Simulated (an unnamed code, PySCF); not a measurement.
Gas-phase reaction in SMILES: CC(C)(C)[SiH3] -> [CH2]C(C)(C)[SiH3] + H atom (the C-H bond at the site shown breaks; other sites are not compared here)
Each molecule is optimised on its own at B3LYP-D3(BJ)/def2-TZVP (unnamed code), one conformer each, not searched for the lowest. Frequencies are from the unnamed code or PySCF.
Geometry of the first species:
```xyz
17

C      0.6025    -1.5649    -0.2662
C     -0.2157    -0.3044     0.0503
C     -1.4291    -0.2278    -0.8881
C     -0.6939    -0.3524     1.5090
Si     0.8713     1.2293    -0.2033
H      0.9559    -1.5688    -1.2997
H      1.4732    -1.6565     0.3870
H     -0.0124    -2.4598    -0.1241
H     -1.1275    -0.1976    -1.9375
H     -2.0670    -1.1076    -0.7530
H     -2.0397     0.6556    -0.6883
H     -1.3235    -1.2337     1.6711
H      0.1438    -0.4131     2.2074
H     -1.2858     0.5277     1.7698
H      2.0529     1.1790     0.6940
H      1.3469     1.2987    -1.6079
H      0.1020     2.4630     0.0968
```
Charge 0, spin multiplicity 1.

Wanted: bond dissociation energy (enthalpy at 298 K, with B3LYP-D3(BJ) rigid-rotor harmonic-oscillator terms), in eV. Correlated levels leave the core frozen unless marked. Open shells are spin-unrestricted. No spin-orbit coupling. No relativistic terms. CBS marks a two-point X^-3 extrapolation of the correlation energy; Hartree-Fock from the larger set. The bracket is a focal-point correction in the basis named.

```csv
level,program,bond dissociation energy (eV)
HF/cc-pV(D+d)Z,unnamed code,3.22
B2GP-PLYP-D3(BJ)/def2-TZVPD,unnamed code + dftd3,4.20
RI-MP2/cc-pV(T+d)Z,unnamed code,4.27
SCS-MP2/cc-pV(T+d)Z,unnamed code,4.35
CCSD/6-31G,unnamed code,3.86
CCSD(T) with core electrons (1s frozen past Ne)/cc-pwCVTZ,unnamed code,4.28
"RI-MP2/CBS(cc-pV(T+d)Z,cc-pV(Q+d)Z)+[CCSD(T)-MP2]/cc-pV(T+d)Z",unnamed code,4.33
```
